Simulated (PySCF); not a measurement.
Gas-phase reaction: 2 (CH₃)₃Si + C₂H₂ (acetylene) → 2 (CH₃)₂Si + C₄H₈ (isobutene)

Energies from PySCF (xtb for GFN2), thermal terms from the rigid-rotor harmonic-oscillator model, ideal gas at 1 bar. † marks an energy on the PBE0/def2-TZVP geometry and frequencies; other levels use their own. MP2 freezes the core. 6-31G* has spherical d functions here. Open shells (unrestricted): (CH₃)₃Si (multiplicity 2); the rest are closed-shell singlets. GFN2 has no spin-polarisation term. B3LYP is the form with VWN-RPA correlation. (CH₃)₃Si, (CH₃)₂Si: computed as isolated molecules; such fragments, hydroxides, amides, oligomers or adducts are transient or little studied in the gas. MP2 isn't extrapolated to the basis-set limit.

```tsv
level	ΔH°(298 K), kJ
B3LYP/6-31G*	…
GFN2-xTB	…
HF/def2-TZVP†	…
M06-2X/def2-TZVP†	-6
MP2/def2-SVP†	0
PBE/def2-TZVP†	-7
PBE0/def2-QZVP†	2
r2SCAN/def2-TZVP†	…
ωB97X-V/def2-TZVP†	-11
```

Q: Some entries are withheld; supply them.

A: 
- B3LYP/6-31G*, ΔH°(298 K), kJ: -46
- GFN2-xTB, ΔH°(298 K), kJ: -199
- HF/def2-TZVP†, ΔH°(298 K), kJ: 61
- r2SCAN/def2-TZVP†, ΔH°(298 K), kJ: 34
